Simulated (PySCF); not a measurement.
Gas-phase reaction: 2 Ti(NH₂)₄ + 4 Cl₂ ⇌ 2 TiCl₄.NH₃ + 5 NH₂ + N

Method: PySCF energies plus ideal-gas RRHO corrections (1 bar). † marks an energy on the PBE0/def2-TZVP geometry and frequencies; other levels use their own. 6-31G* has spherical d functions here. Open shells (unrestricted): NH₂ (multiplicity 2), N (multiplicity 4); the rest are closed-shell singlets. B3LYP is the form with VWN-RPA correlation. Adducts (TiCl₄.NH₃) have no counterpoise correction, and HF, PBE, BLYP, B3LYP and PBE0 lack dispersion. Ti(NH₂)₄, TiCl₄.NH₃: computed as isolated molecules; such fragments, hydroxides, amides, oligomers or adducts are transient or little studied in the gas. The harmonic model lacks anharmonicity and excited electronic states, which grow with temperature; levels with a mode under 35 cm⁻¹ are left out. Soft modes under 120 cm⁻¹ make the harmonic entropy rough for TiCl₄.NH₃.

| level | ΔE electronic, kJ | ΔH°(298 K), kJ | ΔS°(298 K), J/K | ΔG°(1200 K), kJ |
|---|---|---|---|---|
| B3LYP/6-31G* | 149 | 121 | 279 | -197 |
| HF/def2-TZVP† | -473 | -502 | 283 | -825 |
| PBE/def2-SVP | 246 | 218 | 272 | -90 |
| PBE/def2-TZVP† | 331 | 301 | 283 | -22 |
| PBE0/def2-TZVP | 217 | 187 | 283 | -136 |
| ωB97X-V/def2-TZVP† | 245 | 216 | 283 | -107 |
ΔH° is lowest at HF/def2-TZVP† and highest at PBE/def2-TZVP†. No reference value is set beside these.
